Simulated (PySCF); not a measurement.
Gas-phase reaction: Ga2O + F2 + HF → GaOH + GaF3

Energies from PySCF, thermal terms from the rigid-rotor harmonic-oscillator model, ideal gas at 1 bar. † marks an energy on the PBE0/def2-TZVP geometry and frequencies; other levels use their own. 6-31G* has spherical d functions here. All species are closed-shell singlets. B3LYP is the form with VWN-RPA correlation. Ga: all electrons, no relativistic terms. GaOH: computed as isolated molecules; such fragments, hydroxides, amides, oligomers or adducts are transient or little studied in the gas. The harmonic model lacks anharmonicity and excited electronic states, which grow with temperature; levels with a mode under 35 cm⁻¹ are left out. Soft modes under 120 cm⁻¹ make the harmonic entropy rough for Ga2O.

ΔH° and ΔS° at 298 K: B3LYP/def2-TZVP† -649 kJ, -123 J/K; BLYP/def2-TZVP† -614 kJ, -123 J/K; HF/6-31G* -733 kJ, -130 J/K; PBE/def2-TZVP† -632 kJ, -123 J/K; PBE0/def2-QZVP† -676 kJ, -123 J/K; r2SCAN/def2-TZVP† -685 kJ, -123 J/K.

With the heat capacities included, give log10 K (1 bar) at 500, 600, 1400, 1600, 2500 K from B3LYP/def2-TZVP†, BLYP/def2-TZVP†, HF/6-31G*, PBE/def2-TZVP†, PBE0/def2-QZVP†, r2SCAN/def2-TZVP†.


```json
[
 {"T (K)": "500", "B3LYP/def2-TZVP†": "61.4", "BLYP/def2-TZVP†": "57.8", "HF/6-31G*": "69.7", "PBE/def2-TZVP†": "59.6", "PBE0/def2-QZVP†": "64.2", "r2SCAN/def2-TZVP†": "65.1"},
 {"T (K)": "600", "B3LYP/def2-TZVP†": "50.1", "BLYP/def2-TZVP†": "47.1", "HF/6-31G*": "56.9", "PBE/def2-TZVP†": "48.6", "PBE0/def2-QZVP†": "52.5", "r2SCAN/def2-TZVP†": "53.2"},
 {"T (K)": "1400", "B3LYP/def2-TZVP†": "17.8", "BLYP/def2-TZVP†": "16.5", "HF/6-31G*": "20.5", "PBE/def2-TZVP†": "17.2", "PBE0/def2-QZVP†": "18.9", "r2SCAN/def2-TZVP†": "19.2"},
 {"T (K)": "1600", "B3LYP/def2-TZVP†": "14.8", "BLYP/def2-TZVP†": "13.7", "HF/6-31G*": "17.1", "PBE/def2-TZVP†": "14.3", "PBE0/def2-QZVP†": "15.7", "r2SCAN/def2-TZVP†": "16.0"},
 {"T (K)": "2500", "B3LYP/def2-TZVP†": "7.3", "BLYP/def2-TZVP†": "6.5", "HF/6-31G*": "8.6", "PBE/def2-TZVP†": "6.9", "PBE0/def2-QZVP†": "7.8", "r2SCAN/def2-TZVP†": "8.0"}
]
```
